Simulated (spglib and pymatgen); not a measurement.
```cif
data_Ni2P2Rh2
_chemical_formula_sum 'Ni2 P2 Rh2'
_space_group_name_H-M_alt 'P4/nmm :1'
_space_group_IT_number 129
_space_group_name_Hall 'P 4ab 2ab -1ab'
_cell_length_a 3.49405
_cell_length_b 3.49405
_cell_length_c 5.82834
_cell_angle_alpha 90.000
_cell_angle_beta 90.000
_cell_angle_gamma 90.000
loop_
_space_group_symop_operation_xyz
  'x, y, z'
  '-y+1/2, x+1/2, z'
  '-x, -y, z'
  'y+1/2, -x+1/2, z'
  'x+1/2, -y+1/2, -z'
  '-y, -x, -z'
  '-x+1/2, y+1/2, -z'
  'y, x, -z'
  '-x+1/2, -y+1/2, -z'
  'y, -x, -z'
  'x+1/2, y+1/2, -z'
  '-y, x, -z'
  '-x, y, z'
  'y+1/2, x+1/2, z'
  'x, -y, z'
  '-y+1/2, -x+1/2, z'
loop_
_atom_site_label
_atom_site_type_symbol
_atom_site_symmetry_multiplicity
_atom_site_Wyckoff_symbol
_atom_site_fract_x
_atom_site_fract_y
_atom_site_fract_z
_atom_site_occupancy
Ni1 Ni 2 a 0.00000 0.00000 0.00000 1
P1 P 2 c 0.50000 0.00000 0.24669 1
Rh1 Rh 2 c 0.00000 0.50000 0.36848 1
```

Problem. Which lines does a powder of this crystal give with Cu Kα radiation (λ = 1.54184 Å)?

Solution. Simulated powder pattern, Cu Kα, λ = 1.54184 Å (kinematic, ideal powder, no thermal factors, no anomalous dispersion; the 30 strongest lines at most, above 1 %, up to 2θ = 90°):

```csv
2θ (°),d (Å),I/Imax (%),hkl
29.81,2.997,26,(101)
30.68,2.914,1.8,(002)
36.36,2.471,17,(110)
39.62,2.275,100,(111)
40.30,2.238,59,(102)
46.76,1.943,18,(003)
48.29,1.885,32,(112)
52.37,1.747,46,(200)
54.00,1.698,19,(103)
61.43,1.509,6.5,(211)
68.09,1.377,23,(212)
72.80,1.299,17,(203)
75.79,1.255,14,(114)
77.23,1.235,14,(220)
78.56,1.218,12,(213)
82.81,1.166,2.2,(005)
84.91,1.142,1.3,(301)
88.40,1.106,7.4,(105)
88.49,1.105,3.0,(310)
```

The structure is the DFT-relaxed one (GGA, GGA+U or r2SCAN) of Materials Project entry mp-1018823. By spglib and pymatgen, symprec 0.01 Å.
